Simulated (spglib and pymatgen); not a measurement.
An unreduced description of a crystal follows.

```
CELL_PARAMETERS angstrom
      2.37571     5.22710    -0.02559
     -2.37454     7.36309    -4.72141
     -7.85243    -2.74541    -1.50011
ATOMIC_POSITIONS crystal
  P  0.72780 0.26793 0.50153
  P  0.09904 0.76793 0.50153
  P  0.86348 0.26793 0.13721
  P  0.23472 0.76793 0.13721
  W  0.28033 0.26793 0.88215
  W  0.68219 0.76793 0.75659
  W  0.30775 0.76793 0.88215
  W  0.65477 0.26793 0.75659
```

What is the symmetry of this crystal? Give space group, standard cell and sites.

Orthorhombic, point group mmm, Pearson symbol oP8; the primitive cell holds 8 atoms. Sites, in one of the equivalent choices of origin:

Space group Pnma (No. 62); a = 5.7417 Å, b = 3.2706 Å, c = 6.2033 Å, α = β = γ = 90.00°

```
atom  site  symmetry       x       y       z
----  ----  --------  ------  ------  ------
P       4c       .m.  0.1856  0.2500  0.0678
W       4c       .m.  0.0137  0.2500  0.6872
```

Structure: Materials Project mp-2420, relaxed with DFT. By spglib and pymatgen, symprec 0.01 Å.
